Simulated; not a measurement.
# Converging the field response of a NaMgF3 (001), NaF faces film

Aim: a convergence study of the equivalent conductor thickness of a NaMgF3 (001), NaF faces film, with the cost of each setting.

Program: an electronic-structure code. Level of theory: plane-wave DFT, PBE, built-in PAW, in the first sound run; inputs show where later runs differ. Results are calculated unless marked as measured.

### Step 1. The starting structure

The cell holds 12 atoms: 3 Na, 7 F and 2 Mg. Cell: a = 3.880 Å, b = 3.880 Å, c = 25.760 Å, α = 90.0°, β = 90.0°, γ = 90.0°. It derives from NaMgF3 (perovskite NaMgF3). Vacuum lies along c.

### Step 2. Single point, setting first choice

The first choice: the default cutoff of 420 eV, a 8×8×1 mesh, 18 Å of vacuum, 0.1 V/Å and a tight threshold. Each later run changes one input against this one; other functionals and files bring their own cutoffs.

Contents of input.yaml:

```yaml
crystal:
  lattice:
    - [3.88, 0.0, 0.0]
    - [0.0, 3.88, 0.0]
    - [0.0, 0.0, 25.76]
  atoms:
    - { symbol: Na, position: [0.0, 0.0, 0.349378882] }
    - { symbol: F, position: [0.5, 0.5, 0.349378882] }
    - { symbol: Mg, position: [0.5, 0.5, 0.424689441] }
    - { symbol: F, position: [0.0, 0.5, 0.424689441] }
    - { symbol: F, position: [0.5, 0.0, 0.424689441] }
    - { symbol: Na, position: [0.0, 0.0, 0.5] }
    - { symbol: F, position: [0.5, 0.5, 0.5] }
    - { symbol: Mg, position: [0.5, 0.5, 0.575310559] }
    - { symbol: F, position: [0.0, 0.5, 0.575310559] }
    - { symbol: F, position: [0.5, 0.0, 0.575310559] }
    - { symbol: Na, position: [0.0, 0.0, 0.650621118] }
    - { symbol: F, position: [0.5, 0.5, 0.650621118] }
kpoints:
  mp_grid: { grid: [8, 8, 1] }
hamiltonian:
  xc: pbe
scf:
  occupations: { method: fixed }
  convergence: { dr2_threshold: 1.0e-10 }
efield:
  axis: 3
  dipole_correction: true
  ramp_position: 0.97
  ramp_width: 0.06
  amplitude: 0.1
output:
  write_potential: true
  write_density: true
  volumetric_format: npy
```

Started as:

```bash
$ dft run input.yaml --threads 4 --pin off --max-ram 6144MiB --backend cpu --events-out ev --progress --plain --runs-dir out
```

Numbers of over 12 decimals in the logs are rounded to 6 here.

The log of the run:

```text
Engine: dft, x86_64-unknown-linux-gnu
Pseudopotentials: kind: paw
Pseudopotential: Na, paw, valence charge 9, recommended cutoff 420 eV (normal), Na.paw
Pseudopotential: F, paw, valence charge 7, recommended cutoff 420 eV (normal), F.paw
Pseudopotential: Mg, paw, valence charge 10, recommended cutoff 420 eV (normal), Mg.paw
Functional definition: PBE
  parameter kappa = 0.804
  parameter beta = 0.066725
  exchange = pbe_x(kappa = kappa, mu = beta*pi^2/3)
  correlation = pbe_c(beta = beta)
Crystal: 12 atoms, lattice volume = 387.801 Å³
Basis set: ecut = 420 eV, 7639 PW (Γ)
Bands: 60, of which v1, the nominal top of the filled ones, is band 48 counted from 1 (47 counted from 0)
Symmetry: 8 space group operations
k-points: 15 of 64
Non-local potential: Na, projectors of the file, l = 0: 3, l = 1: 2, l = 2: 1
Non-local potential: F, projectors of the file, l = 0: 2, l = 1: 2, l = 2: 1
Non-local potential: Mg, projectors of the file, l = 0: 3, l = 1: 2, l = 2: 1
PAW form: soft (Blöchl's): semilocal exchange-correlation on the pseudo side does not see the compensation charge
PAW one-centre angular grid: Na, 110 points (default); XC on 64 Gauss nodes
PAW one-centre angular grid: F, 110 points (default); XC on 64 Gauss nodes
PAW one-centre angular grid: Mg, 110 points (default); XC on 64 Gauss nodes
Initial density: superposition of atomic densities (neutral atoms: chi_scale 0, normalization atom, screened)
Initial wavefunctions: pseudopotential atomic-orbital guess
Functional: x = pbe(κ = 0.804, μ = 0.219515), c = pbe(β = 0.066725)
SCF iter   1: F=—  HF=-13988.747796 eV  |F-HF|=—  |Δ(HF+E_count)|=         —  Δρ=7.05e-2  dr2=1.93e1  ethr=3.10e-3  p=0.087 e·Å  D=4.08e-2 V/Å  ΔV_dip=-1.05 eV  dr2_dipole=1.68e-3  V_vac-E_F(+/−)=13.74/12.43 eV  ⟨swp⟩=4.8  Hψ=2997  notcnv=0  defer=140
efield: sawtooth ramp at fractional position 0.9700 (set: `efield.ramp_position`, or a place that a band, a saddle search or an elastic batch's reference lends), width 0.0600; the density the first Hamiltonian is built on has a dipole p = 0.087 e·Å; the dipole correction subtracts the counter field D = 4.08e-2 V/Å, which shifts the + side's vacuum level by -1.05 eV against the − side's; the planar-averaged density in the ramp window peaks in size at 8.1e-6 e/Å³
preconditioner: auto → Resta (q_TF=auto, 2.162 Å⁻¹)  ε∞=1.6  [insulator: Δε(μ)=8.341 eV  Ē_g=21.481 eV  n_scr=60 (ndim 8)  ℏωp=16.2 eV  f_vac=0.579  ε∞_Penn≈1.6  vacuum switching on, ρ_ref=3.3e-2 e/Å³]
SCF iter   2: F=—  HF=-13982.687215 eV  |F-HF|=—  |Δ(HF+E_count)|=    6.06e0  Δρ=3.44e-2  dr2=1.76e0  ethr=3.10e-3  p=0.056 e·Å  D=2.59e-2 V/Å  ΔV_dip=-0.67 eV  dr2_dipole=1.14e-4  V_vac-E_F(+/−)=8.30/6.61 eV  ⟨swp⟩=3.2  Hψ=1966  notcnv=0  defer=137  κ⁻¹=1.0e0(r=1)
SCF iter   3: F=—  HF=-13982.237801 eV  |F-HF|=—  |Δ(HF+E_count)|=   4.49e-1  Δρ=9.73e-3  dr2=3.51e-1  ethr=1.83e-3  p=0.049 e·Å  D=2.27e-2 V/Å  ΔV_dip=-0.58 eV  dr2_dipole=3.75e-5  V_vac-E_F(+/−)=8.04/6.27 eV  ⟨swp⟩=2.1  Hψ=1190  notcnv=0  defer=149  κ⁻¹=1.4e-2(r=2)
SCF iter   4: F=—  HF=-13982.168338 eV  |F-HF|=—  |Δ(HF+E_count)|=   6.95e-2  Δρ=3.20e-3  dr2=2.54e-2  ethr=3.65e-4  p=0.039 e·Å  D=1.84e-2 V/Å  ΔV_dip=-0.47 eV  dr2_dipole=4.55e-6  V_vac-E_F(+/−)=6.79/4.91 eV  ⟨swp⟩=2.3  Hψ=1316  notcnv=0  defer=144  κ⁻¹=3.3e-3(r=3)
SCF iter   5: F=—  HF=-13982.164460 eV  |F-HF|=—  |Δ(HF+E_count)|=   3.88e-3  Δρ=8.50e-4  dr2=1.86e-3  ethr=2.65e-5  p=0.040 e·Å  D=1.88e-2 V/Å  ΔV_dip=-0.48 eV  dr2_dipole=1.63e-6  V_vac-E_F(+/−)=6.73/4.86 eV  ⟨swp⟩=2.5  Hψ=1208  notcnv=0  defer=150  κ⁻¹=7.6e-5(r=4)
SCF iter   6: F=—  HF=-13982.165006 eV  |F-HF|=—  |Δ(HF+E_count)|=   5.46e-4  Δρ=2.93e-4  dr2=2.77e-4  ethr=1.94e-6  p=0.042 e·Å  D=1.96e-2 V/Å  ΔV_dip=-0.50 eV  dr2_dipole=1.71e-7  V_vac-E_F(+/−)=6.83/4.98 eV  ⟨swp⟩=2.8  Hψ=1412  notcnv=0  defer=150  κ⁻¹=2.7e-6(r=5)
SCF iter   7: F=—  HF=-13982.164983 eV  |F-HF|=—  |Δ(HF+E_count)|=   2.31e-5  Δρ=1.01e-4  dr2=3.27e-5  ethr=2.88e-7  p=0.041 e·Å  D=1.94e-2 V/Å  ΔV_dip=-0.50 eV  dr2_dipole=3.39e-9  V_vac-E_F(+/−)=6.80/4.94 eV  ⟨swp⟩=2.0  Hψ=1197  notcnv=0  defer=150  κ⁻¹=4.6e-7(r=6)
SCF iter   8: F=—  HF=-13982.164987 eV  |F-HF|=—  |Δ(HF+E_count)|=   3.96e-6  Δρ=2.00e-5  dr2=7.87e-7  ethr=3.41e-8  p=0.042 e·Å  D=1.94e-2 V/Å  ΔV_dip=-0.50 eV  dr2_dipole=1.09e-10  V_vac-E_F(+/−)=6.81/4.95 eV  ⟨swp⟩=2.0  Hψ=1170  notcnv=0  defer=117  κ⁻¹=6.5e-8(r=7)
SCF iter   9: F=—  HF=-13982.164671 eV  |F-HF|=—  |Δ(HF+E_count)|=   3.16e-4  Δρ=1.19e-5  dr2=5.11e-7  ethr=8.20e-10  p=0.042 e·Å  D=1.94e-2 V/Å  ΔV_dip=-0.50 eV  dr2_dipole=6.51e-11  V_vac-E_F(+/−)=6.81/4.96 eV  ⟨swp⟩=2.0  Hψ=1454  notcnv=0  defer=95  κ⁻¹=2.8e-9(r=8)
SCF iter  10: F=—  HF=-13982.164671 eV  |F-HF|=—  |Δ(HF+E_count)|=   1.04e-7  Δρ=1.21e-6  dr2=4.75e-9  ethr=5.32e-10  p=0.042 e·Å  D=1.94e-2 V/Å  ΔV_dip=-0.50 eV  dr2_dipole=3.12e-12  V_vac-E_F(+/−)=6.81/4.95 eV  ⟨swp⟩=2.0  Hψ=1162  notcnv=0  defer=95  κ⁻¹=4.1e-9(r=8)
SCF iter  11: F=—  HF=-13982.164671 eV  |F-HF|=—  |Δ(HF+E_count)|=  5.58e-10  Δρ=4.24e-7  dr2=3.83e-10  ethr=4.94e-12  p=0.042 e·Å  D=1.94e-2 V/Å  ΔV_dip=-0.50 eV  dr2_dipole=4.00e-14  V_vac-E_F(+/−)=6.81/4.95 eV  ⟨swp⟩=2.0  Hψ=1216  notcnv=0  defer=95  κ⁻¹=4.0e-9(r=8)
SCF iter  12: F=-13982.164671 eV  HF=-13982.164671 eV  |F-HF|=1.02e-10  |Δ(HF+E_count)|=  2.46e-10  Δρ=1.90e-7  dr2=7.02e-11  ethr=1.00e-12  p=0.042 e·Å  D=1.94e-2 V/Å  ΔV_dip=-0.50 eV  dr2_dipole=1.84e-14  V_vac-E_F(+/−)=6.81/4.95 eV  ⟨swp⟩=14.6  Hψ=4327  notcnv=0
SCF 1 converged in 12 iterations: F = -13982.164671 eV  dr2 = 7.02e-11
  greatest PAW one-centre occupation: 1.000 electrons in one spin orbital (limit 2), on the Mg atom at site 2 (counted from 0), in its partial waves of l = 0
WARN: The output density's exchange-correlation potential varies sharply where the density is thin. Do not read a vacuum level from v_tot or v_xc, or from such a field of the output density. On a cell that repeats whose density bears no net charge and no dipole along the vacuum's axis use v_es (v_loc + v_h of the components); under efield.dipole_correction with no amplitude use v_es + v_field, which holds any externa [...]
SCF converged after 12 iterations
Stability not checked: this state was not tested for a lower state beside it, because the mixer in use, unlike msr1, does not test its closes by its own steps (another_mixer; see scf.mixing.algorithm and scf.lower_state_search)
Free energy (F): -13982.164671 eV
Harris-Foulkes:  -13982.164671 eV  (|F-HF|=1.02e-10)
Internal energy: -13982.164671 eV  (E = F + TS)
E sigma→0 (E₀):  -13982.164671 eV
Fermi energy:    -3.000957 eV
Dipole field:    D = 0.019390 V/Å  (p = 0.041555 e·Å, saw-weighted, corrected)
Work function:   not extracted (applied field tilts the vacuum); planar V_es + V_field profile in the machine report
Levels:          The Fermi level and band energies are counted from a zero that moves with the ramp; work functions are not
--- Per-component energies (eV) ---
  E_band       = -2014.944223
  E_kinetic    = 1972.277780
  E_local      = -109517.230660  (includes V_loc(G=0)·N_el)
  E_nonlocal   = 1048.544877
  E_hartree    = 53033.785105
  E_xc         = -740.606864
  E_vxc        = -950.134281  (∫ρ·V_xc dr)
  E_paw        = -2777.592945  (= ΣΔE_a)
  E_vpaw       = -635.982854  (= ΣTr[D̂ρ^β])
  E_aug_tail   = 0.014064  (compensation charges beyond the density's cutoff)
  E_efield     = -0.003753  (sawtooth field / dipole correction)
  E_vefield    = -0.003350  (∫n·V_field dr)
  E_ewald      = 42998.647724
  E_smearing   = -0.000000  (= −TS)
  E_closure    = 0.000000  (closes the sum)
  Σ components = -13982.164671   (vs F -13982.164671, Δ=0.00e0)
--- Band table (eV; the first three rows and the last of 15) ---
  k-point 0: bands = [... 44 lower, -3.5476, -3.4770, -3.2780, -3.2780, 1.4675, 2.1137, 2.5784, 3.5792, ... 8 higher]
  k-point 1: bands = [... 44 lower, -3.5806, -3.4668, -3.2781, -3.2598, 1.6420, 2.2973, 2.7429, 3.7708, ... 8 higher]
  k-point 2: bands = [... 44 lower, -3.4976, -3.4422, -3.2769, -3.1814, 2.1391, 2.8134, 3.2276, 4.3015, ... 8 higher]
  k-point 14: bands = [... 44 lower, -3.1999, -3.0604, -3.0604, -3.0010, 5.4586, 6.0303, 6.3913, 6.3913, ... 8 higher]
```

Elapsed: 13 s, on 4 threads of Intel Xeon Platinum 8375C at 2.90GHz (Ice Lake), shared host; peak memory 0.99 GiB.

The column dr2 measures how far the density is from self-consistency, as an energy; F and HF (Harris–Foulkes) agree once it is small.

Numbers from this step:

| Item | Value |
| --- | --- |
| gap on the k-mesh | 4.468 eV |
| dipole along the normal | 0.04155 e·Å |
| equivalent conductor thickness p/(ε₀AE) | 4.995 Å |

Running mean over 3.88 Å of the planar mean, with the applied field; the ramp of the sawtooth is left out. The electron's electrostatic potential energy less the highest filled level by z:

```csv
z (Å),electron's electrostatic potential energy less the highest filled level (eV)
4,5.28
5,5.37
6,5.44
7,4.51
8,3.30
9,1.63
10,-0.0123
11,0.0785
12,0.147
13,0.196
14,0.249
15,0.268
16,0.336
17,2.87
18,3.92
19,5.75
20,6.36
21,6.48
22,6.58
```

The dipole corresponds to a conductor 4.995 Å thick.

### Step 3. Run, box 25.8 Å

input.yaml, as its differences from that of step 2:

```diff
@@ -31,2 +31,4 @@
   amplitude: 0.1
+basis:
+  ecutwfc: "250 eV"
 output:
```

The log of the run:

```text
Warning: basis.ecutwfc = 250 eV is below the records' recommended 420 eV, and the density's cutoff is lower with it unless basis.ecutrho_ratio is high enough to keep the records' density cutoff: compare with a run at a higher cutoff
[...]
k-point 0: bands = [... 44 lower, -3.6574, -3.6234, -3.3184, -3.3184, 1.3437, 2.0162, 2.1987, 3.3031, ... 8 higher]
  k-point 1: bands = [... 44 lower, -3.7284, -3.6177, -3.3940, -3.3650, 1.5162, 2.2002, 2.3639, 3.4785, ... 8 higher]
  k-point 2: bands = [... 44 lower, -3.6980, -3.6505, -3.3855, -3.3846, 2.0101, 2.7153, 2.8505, 3.9807, ... 8 higher]
  k-point 14: bands = [... 44 lower, -3.4744, -3.3104, -3.3104, -3.2739, 5.3990, 5.9804, 6.2867, 6.2867, ... 8 higher]
[key lines of the parts left out:]
SCF converged after 12 iterations
Free energy (F): -13960.551269 eV
Fermi energy:    -3.273862 eV
Dipole field:    D = 0.019247 V/Å  (p = 0.041249 e·Å, saw-weighted, corrected)
```

Run time: 4.1 s. Hardware: 4 threads; peak memory 0.66 GiB; 15 s of CPU time.

The dipole corresponds to a conductor 4.958 Å thick, -0.74 % from the first choice, at 0.46 times its CPU time.

### Step 4. Run, box 25.8 Å (run 2)

input.yaml, as its differences from that of step 3:

```diff
@@ -32,3 +32,3 @@
 basis:
-  ecutwfc: "250 eV"
+  ecutwfc: "330 eV"
 output:
```

The log of the run:

```text
[...]
Crystal: 12 atoms, lattice volume = 387.801 Å³
Basis set: ecut = 330 eV, 5241 PW (Γ)
Bands: 60, of which v1, the nominal top of the filled ones, is band 48 counted from 1 (47 counted from 0)
Symmetry: 8 space group operations
k-points: 15 of 64
[...]
k-point 0: bands = [... 44 lower, -3.5564, -3.4755, -3.2833, -3.2833, 1.4463, 2.0998, 2.4616, 3.5165, ... 8 higher]
  k-point 1: bands = [... 44 lower, -3.5875, -3.4698, -3.2835, -3.2684, 1.6199, 2.2829, 2.6258, 3.7006, ... 8 higher]
  k-point 2: bands = [... 44 lower, -3.5054, -3.4473, -3.2866, -3.1873, 2.1159, 2.7983, 3.1100, 4.2167, ... 8 higher]
  k-point 14: bands = [... 44 lower, -3.2108, -3.0743, -3.0743, -3.0116, 5.4521, 6.0260, 6.3688, 6.3688, ... 8 higher]
[key lines of the parts left out:]
SCF converged after 12 iterations
Free energy (F): -13980.441363 eV
Fermi energy:    -3.011568 eV
Dipole field:    D = 0.019360 V/Å  (p = 0.041490 e·Å, saw-weighted, corrected)
```

Elapsed: 5.8 s, on 4 threads; peak memory 0.81 GiB; 22 s of CPU time.

The dipole corresponds to a conductor 4.987 Å thick, -0.16 % from the first choice, at 0.66 times its CPU time.

### Step 5. Run, box 25.8 Å (run 3)

input.yaml, as its differences from that of step 4:

```diff
@@ -32,3 +32,3 @@
 basis:
-  ecutwfc: "330 eV"
+  ecutwfc: "600 eV"
 output:
```

The log of the run:

```text
[...]
Crystal: 12 atoms, lattice volume = 387.801 Å³
Basis set: ecut = 600 eV, 12911 PW (Γ)
Bands: 60, of which v1, the nominal top of the filled ones, is band 48 counted from 1 (47 counted from 0)
Symmetry: 8 space group operations
k-points: 15 of 64
[...]
k-point 0: bands = [... 44 lower, -3.5466, -3.4764, -3.2775, -3.2775, 1.4653, 2.1113, 2.5985, 3.5863, ... 8 higher]
  k-point 1: bands = [... 44 lower, -3.5798, -3.4660, -3.2776, -3.2594, 1.6397, 2.2948, 2.7633, 3.7790, ... 8 higher]
  k-point 2: bands = [... 44 lower, -3.4968, -3.4416, -3.2764, -3.1810, 2.1368, 2.8108, 3.2484, 4.3124, ... 8 higher]
  k-point 14: bands = [... 44 lower, -3.1990, -3.0600, -3.0600, -3.0002, 5.4582, 6.0300, 6.3876, 6.3876, ... 8 higher]
[key lines of the parts left out:]
SCF converged after 12 iterations
Free energy (F): -13982.203923 eV
Fermi energy:    -3.000202 eV
Dipole field:    D = 0.019395 V/Å  (p = 0.041566 e·Å, saw-weighted, corrected)
```

Elapsed: 15 s, on 4 threads; peak memory 1.5 GiB; 57 s of CPU time.

The dipole corresponds to a conductor 4.996 Å thick, +0.03 % from the first choice, at 1.7 times its CPU time.

### Step 6. Run, box 25.8 Å (run 4)

input.yaml, as its differences from that of step 5:

```diff
@@ -19,3 +19,3 @@
 kpoints:
-  mp_grid: { grid: [8, 8, 1] }
+  mp_grid: { grid: [1, 1, 1] }
 hamiltonian:
@@ -31,4 +31,2 @@
   amplitude: 0.1
-basis:
-  ecutwfc: "600 eV"
 output:
```

The log of the run:

```text
[...]
Crystal: 12 atoms, lattice volume = 387.801 Å³
Basis set: ecut = 420 eV, 7639 PW (Γ)
Bands: 60, of which v1, the nominal top of the filled ones, is band 48 counted from 1 (47 counted from 0)
Symmetry: 8 space group operations
k-points: 1
[...]
Internal energy: -13978.549994 eV  (E = F + TS)
E sigma→0 (E₀):  -13978.549994 eV
Fermi energy:    -2.977912 eV
Dipole field:    D = 0.021926 V/Å  (p = 0.046990 e·Å, saw-weighted, corrected)
Work function:   not extracted (applied field tilts the vacuum); planar V_es + V_field profile in the machine report
[...]
--- Band table (eV) ---
  k-point 0: bands = [... 44 lower, -3.3149, -3.3076, -2.9779, -2.9779, 1.4705, 2.0697, 2.6528, 3.5760, ... 8 higher]
[key lines of the parts left out:]
SCF converged after 12 iterations
Free energy (F): -13978.549994 eV
```

It took 1.5 s on 4 threads; peak memory 0.46 GiB.

The dipole corresponds to a conductor 5.648 Å thick, +13.08 % from the first choice, at 0.11 times its CPU time.

### Step 7. Single point, box 25.8 Å

input.yaml, as its differences from that of step 6:

```diff
@@ -19,3 +19,3 @@
 kpoints:
-  mp_grid: { grid: [1, 1, 1] }
+  mp_grid: { grid: [2, 2, 1] }
 hamiltonian:
```

The log of the run:

```text
[...]
Crystal: 12 atoms, lattice volume = 387.801 Å³
Basis set: ecut = 420 eV, 7639 PW (Γ)
Bands: 60, of which v1, the nominal top of the filled ones, is band 48 counted from 1 (47 counted from 0)
Symmetry: 8 space group operations
k-points: 3 of 4
[...]
--- Band table (eV) ---
  k-point 0: bands = [... 44 lower, -3.5434, -3.4663, -3.2599, -3.2599, 1.4698, 2.1150, 2.5796, 3.5799, ... 8 higher]
  k-point 1: bands = [... 44 lower, -3.4353, -3.4158, -3.2545, -3.0738, 3.7457, 4.2686, 4.4074, 5.0151, ... 8 higher]
  k-point 2: bands = [... 44 lower, -3.1969, -3.0504, -3.0504, -2.9986, 5.4596, 6.0298, 6.3947, 6.3947, ... 8 higher]
[key lines of the parts left out:]
SCF converged after 12 iterations
Free energy (F): -13982.122527 eV
Fermi energy:    -2.998556 eV
Dipole field:    D = 0.019473 V/Å  (p = 0.041733 e·Å, saw-weighted, corrected)
```

Run time: 2.4 s. Hardware: 4 threads; peak memory 0.67 GiB; 6.9 s of CPU time.

The dipole corresponds to a conductor 5.016 Å thick, +0.43 % from the first choice, at 0.21 times its CPU time.

### Step 8. Single point, box 25.8 Å (run 2)

input.yaml, as its differences from that of step 7:

```diff
@@ -19,3 +19,3 @@
 kpoints:
-  mp_grid: { grid: [2, 2, 1] }
+  mp_grid: { grid: [4, 4, 1] }
 hamiltonian:
```

The log of the run:

```text
[...]
Crystal: 12 atoms, lattice volume = 387.801 Å³
Basis set: ecut = 420 eV, 7639 PW (Γ)
Bands: 60, of which v1, the nominal top of the filled ones, is band 48 counted from 1 (47 counted from 0)
Symmetry: 8 space group operations
k-points: 6 of 16
[...]
k-point 0: bands = [... 44 lower, -3.5475, -3.4770, -3.2779, -3.2779, 1.4675, 2.1137, 2.5784, 3.5793, ... 8 higher]
  k-point 1: bands = [... 44 lower, -3.4975, -3.4421, -3.2768, -3.1813, 2.1391, 2.8135, 3.2276, 4.3015, ... 8 higher]
  k-point 2: bands = [... 44 lower, -3.4473, -3.4274, -3.2733, -3.0830, 3.7432, 4.2669, 4.4059, 5.0139, ... 8 higher]
  k-point 5: bands = [... 44 lower, -3.1998, -3.0603, -3.0603, -3.0009, 5.4586, 6.0304, 6.3913, 6.3913, ... 8 higher]
[key lines of the parts left out:]
SCF converged after 12 iterations
Free energy (F): -13982.163944 eV
Fermi energy:    -3.000865 eV
Dipole field:    D = 0.019389 V/Å  (p = 0.041553 e·Å, saw-weighted, corrected)
```

Wall time 4 s (4 threads); peak memory 0.8 GiB.

The dipole corresponds to a conductor 4.995 Å thick, -0.00 % from the first choice, at 0.42 times its CPU time.

### Step 9. Single point, box 25.8 Å (run 3)

input.yaml, as its differences from that of step 8:

```diff
@@ -19,3 +19,3 @@
 kpoints:
-  mp_grid: { grid: [4, 4, 1] }
+  mp_grid: { grid: [16, 16, 1] }
 hamiltonian:
```

The log of the run:

```text
[...]
Crystal: 12 atoms, lattice volume = 387.801 Å³
Basis set: ecut = 420 eV, 7639 PW (Γ)
Bands: 60, of which v1, the nominal top of the filled ones, is band 48 counted from 1 (47 counted from 0)
Symmetry: 8 space group operations
k-points: 45 of 256
[...]
k-point 0: bands = [... 44 lower, -3.5477, -3.4770, -3.2780, -3.2780, 1.4675, 2.1137, 2.5783, 3.5792, ... 8 higher]
  k-point 1: bands = [... 44 lower, -3.5628, -3.4587, -3.2784, -3.2781, 1.5117, 2.1603, 2.6197, 3.6280, ... 8 higher]
  k-point 2: bands = [... 44 lower, -3.5806, -3.4668, -3.2781, -3.2598, 1.6419, 2.2973, 2.7429, 3.7708, ... 8 higher]
  k-point 44: bands = [... 44 lower, -3.1999, -3.0604, -3.0604, -3.0010, 5.4586, 6.0303, 6.3913, 6.3913, ... 8 higher]
[key lines of the parts left out:]
SCF converged after 12 iterations
Free energy (F): -13982.164573 eV
Fermi energy:    -3.000969 eV
Dipole field:    D = 0.019390 V/Å  (p = 0.041555 e·Å, saw-weighted, corrected)
```

Run time: 28 s. Hardware: 4 threads; peak memory 1.5 GiB.

The dipole corresponds to a conductor 4.995 Å thick, +0.00 % from the first choice, at 3.3 times its CPU time.

[end of part 1 of 3]

[Logs are printed without paths, hosts, clocks, repeated set-up lines and the standing remarks that a program may print on its own settings, such as how far it seeks lower states.]

[Hosts, paths, dates, database ids (printed as entryN), source tags and the programs' standing remarks are cut or masked in the printed files.]

[Maps of the electrostatic potential energy from the program leave out the sawtooth potential of an applied field or a dipole correction, so their vacuum need not be flat; planar profiles and work functions include it.]
